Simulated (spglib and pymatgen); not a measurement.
**Tb3BCl3: a form to analyse**

Space group I4₁32 (No. 214); a = 10.904 Å, b = 10.904 Å, c = 10.904 Å, α = 90.00°, β = 90.00°, γ = 90.00°

```
atom  site  symmetry       x       y       z
----  ----  --------  ------  ------  ------
Tb     24g       ..2  0.1104  0.3604  0.1250
B       8a       .32  0.1250  0.1250  0.1250
Cl     24h       ..2  0.1188  0.1312  0.6250
```

Primitive lattice vectors (Å):
```
-5.4519   5.4519   5.4519
 5.4519  -5.4519   5.4519
 5.4519   5.4519  -5.4519
```

Give the reciprocal lattice vectors (with 2π) and the volume of the Brillouin zone.

rows in 1/Å:
```
0.0000  0.5762  0.5762
0.5762  0.0000  0.5762
0.5762  0.5762  0.0000
```

Zone volume 0.3827 Å⁻³.

How many irreducible k-points remain of a Γ-centred 6×6×6 mesh, with time reversal?

16 of 216.

Give a standard band path and its points in this reciprocal basis.

One answer among several that fit: the path of Hinuma et al. (seekpath, lattice type cI1): Γ–H, H–N, N–Γ, Γ–P, P–H, P–N.

```json
[
 {"point": "Γ", "k1": "0.0000", "k2": "0.0000", "k3": "0.0000"},
 {"point": "H", "k1": "0.5000", "k2": "-0.5000", "k3": "0.5000"},
 {"point": "N", "k1": "0.0000", "k2": "0.0000", "k3": "0.5000"},
 {"point": "P", "k1": "0.2500", "k2": "0.2500", "k3": "0.2500"}
]
```

The structure is the DFT-relaxed one (GGA, GGA+U or r2SCAN) of Materials Project entry mp-1208487. By spglib and pymatgen, symprec 0.01 Å.
